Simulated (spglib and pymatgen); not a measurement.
```cif
data_CeCo10La
_chemical_formula_sum 'La1 Ce1 Co10'
_space_group_name_H-M_alt 'Pmmm'
_space_group_IT_number 47
_space_group_name_Hall '-P 2 2'
_cell_length_a 4.00202
_cell_length_b 4.92734
_cell_length_c 8.55131
_cell_angle_alpha 90.000
_cell_angle_beta 90.000
_cell_angle_gamma 90.000
loop_
_atom_site_label
_atom_site_type_symbol
_atom_site_symmetry_multiplicity
_atom_site_Wyckoff_symbol
_atom_site_fract_x
_atom_site_fract_y
_atom_site_fract_z
_atom_site_occupancy
La1 La 1 c 0.00000 0.00000 0.50000 1
Ce1 Ce 1 e 0.00000 0.50000 0.00000 1
Co1 Co 2 r 0.00000 0.50000 0.32012 1
Co2 Co 2 q 0.00000 0.00000 0.15628 1
Co3 Co 1 b 0.50000 0.00000 0.00000 1
Co4 Co 1 h 0.50000 0.50000 0.50000 1
Co5 Co 4 v 0.50000 0.25028 0.24702 1
```

Describe the stacking of atomic layers parallel to (110) and the surface mesh of an ideal cut.

Surface mesh 6.348 Å × 8.551 Å, angle 90.0°, area 54.28 Å². The stacking repeats (up to a lateral shift) every 3.106 Å. Layers (atoms within 0.1 Å grouped), per mesh:

```csv
layer,height (Å),atoms,gap to next (Å)
1,0.00,Co2,0.78
2,0.78,Co3 La,0.78
3,1.55,Co2,0.78
4,2.33,Ce Co3,0.78
```

The structure is the DFT-relaxed one (GGA, GGA+U or r2SCAN) of Materials Project entry mp-1223000. Worked out with spglib and pymatgen to 0.01 Å.
